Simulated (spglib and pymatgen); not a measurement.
Total pair distribution g(r) of the ideal crystal, all pairs weighted alike, broadened by a Gaussian of σ = 0.08 Å:

| r (Å) | g(r) |
|---|---|
| 2.1 | 0.00 |
| 2.2 | 0.01 |
| 2.3 | 0.15 |
| 2.4 | 0.96 |
| 2.5 | 1.46 |
| 2.6 | 0.54 |
| 2.7 | 0.05 |
| 2.8 | 0.00 |
| 2.9 | 0.15 |
| 3.0 | 1.95 |
| 3.1 | 5.95 |
| 3.2 | 4.67 |
| 3.3 | 1.05 |
| 3.4 | 0.10 |
| 3.5 | 0.32 |
| 3.6 | 0.72 |
| 3.7 | 0.59 |
| 3.8 | 1.12 |
| 3.9 | 1.60 |
| 4.0 | 1.46 |
| 4.1 | 0.62 |
| 4.2 | 0.07 |
| 4.3 | 0.04 |
| 4.4 | 0.39 |
| 4.5 | 0.95 |
| 4.6 | 0.48 |
| 4.7 | 0.06 |
| 4.8 | 0.13 |
| 4.9 | 0.85 |
| 5.0 | 2.27 |
| 5.1 | 3.53 |
| 5.2 | 1.96 |
| 5.3 | 0.30 |
| 5.4 | 0.26 |
| 5.5 | 0.63 |
| 5.6 | 0.42 |
| 5.7 | 0.65 |
| 5.8 | 1.41 |
| 5.9 | 1.34 |
| 6.0 | 1.28 |

### Question
To which candidate does the pair distribution belong?
A) CaGaCu, C2/m (No. 12), a = 10.0571 Å, b = 4.4223 Å, c = 7.2055 Å, α = γ = 90.00°, β = 132.90°
B) Ga(SiNi3)2, Pm (No. 6), a = 4.9420 Å, b = 3.7119 Å, c = 21.3638 Å, α = γ = 90.00°, β = 90.52°
C) SrCaSi4, I-4m2 (No. 119), a = b = 4.3621 Å, c = 13.6486 Å, α = β = γ = 90.00°
D) Ca4GaSi3, Pmm2 (No. 25), a = 4.0098 Å, b = 4.5093 Å, c = 10.8109 Å, α = β = γ = 90.00°

### Answer
D, Ca4GaSi3, Pmm2 (No. 25), a = 4.0098 Å, b = 4.5093 Å, c = 10.8109 Å, α = β = γ = 90.00°

Other candidates: Ga(SiNi3)2, DFT-relaxed, Materials Project mp-1225418; CaGaCu, DFT-relaxed, Materials Project mp-1227096; SrCaSi4, DFT-relaxed, Materials Project mp-1218327.

Coordinates from mp-1227558 of the Materials Project (computed, not measured). (spglib and pymatgen; tolerance 0.01 Å.)
